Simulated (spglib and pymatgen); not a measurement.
Space group Pnma (No. 62); a = 10.137 Å, b = 12.054 Å, c = 10.330 Å, α = 90.00°, β = 90.00°, γ = 90.00°

```tsv
atom	site	symmetry	x	y	z
Cs	8d	1	0.4567	0.0405	0.3020
Cs	4c	.m.	0.1551	0.2500	0.5904
As	4c	.m.	0.2300	0.2500	0.0252
Se	4c	.m.	0.2046	0.2500	0.2488
Se	4c	.m.	0.0217	0.2500	0.9278
Se	8d	1	0.1582	0.5898	0.4645
```

Primitive lattice vectors (Å):
```
10.1370   0.0000   0.0000
 0.0000  12.0536   0.0000
 0.0000   0.0000  10.3297
```

**Question.** Compute the reciprocal basis b1, b2, b3 (a_i·b_j = 2π δ_ij).

**Answer.** rows in 1/Å:
```
0.6198  0.0000  0.0000
0.0000  0.5213  0.0000
0.0000  0.0000  0.6083
```

Zone volume 0.1965 Å⁻³.

**Question.** Reduce the Γ-centred 4×3×4 Monkhorst–Pack mesh by symmetry and time reversal: how many points are left?

**Answer.** 18 of 48.

The structure is the DFT-relaxed one (GGA, GGA+U or r2SCAN) of Materials Project entry mp-1201774. Worked out with spglib and pymatgen to 0.01 Å.
